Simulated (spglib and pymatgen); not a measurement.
```
CELL_PARAMETERS angstrom
      8.95381     0.00000     0.00000
     -4.47691     7.75423     0.00000
      0.00000     0.00000     3.65122
ATOMIC_POSITIONS crystal
  Er 0.00000 0.00000 0.50000
  Er 0.33333 0.66667 0.00000
  Ni 0.10140 0.39550 0.50000
  Ni 0.29410 0.89860 0.50000
  Ni 0.60450 0.70590 0.50000
  Ni 0.81810 0.60810 0.50000
  Ni 0.79000 0.18190 0.50000
  Ni 0.39190 0.21000 0.50000
  Ni 0.04760 0.76460 0.00000
  Ni 0.71700 0.95240 0.00000
  Ni 0.23540 0.28300 0.00000
  Ni 0.88200 0.42760 0.00000
  Ni 0.54560 0.11800 0.00000
  Ni 0.57240 0.45440 0.00000
  P  0.07430 0.62840 0.50000
  P  0.55410 0.92570 0.50000
  P  0.37160 0.44590 0.50000
  P  0.77690 0.73870 0.00000
  P  0.96180 0.22310 0.00000
  P  0.26130 0.03820 0.00000
  P  0.66667 0.33333 0.50000
```

Question: Write the same structure as an XYZ file.

Answer: 
```xyz
21
Lattice="8.9538 0.0000 0.0000 -4.4769 7.7542 0.0000 0.0000 0.0000 3.6512" Properties=species:S:1:pos:R:3 pbc="T T T"
Er     0.0000     0.0000     1.8256
Er     0.0000     5.1695     0.0000
Ni    -0.8627     3.0668     1.8256
Ni    -1.3896     6.9679     1.8256
Ni     2.2523     5.4737     1.8256
Ni     4.6027     4.7153     1.8256
Ni     6.2592     1.4105     1.8256
Ni     2.5688     1.6284     1.8256
Ni    -2.9968     5.9289     0.0000
Ni     2.1561     7.3851     0.0000
Ni     0.8408     2.1944     0.0000
Ni     5.9829     3.3157     0.0000
Ni     4.3569     0.9150     0.0000
Ni     3.0909     3.5235     0.0000
P     -2.1480     4.8728     1.8256
P      0.8170     7.1781     1.8256
P      1.3310     3.4576     1.8256
P      3.6491     5.7280     0.0000
P      7.6130     1.7300     0.0000
P      2.1686     0.2962     0.0000
P      4.4769     2.5847     1.8256
```

The structure is the DFT-relaxed one (GGA, GGA+U or r2SCAN) of Materials Project entry mp-540772. (spglib and pymatgen; tolerance 0.01 Å.)
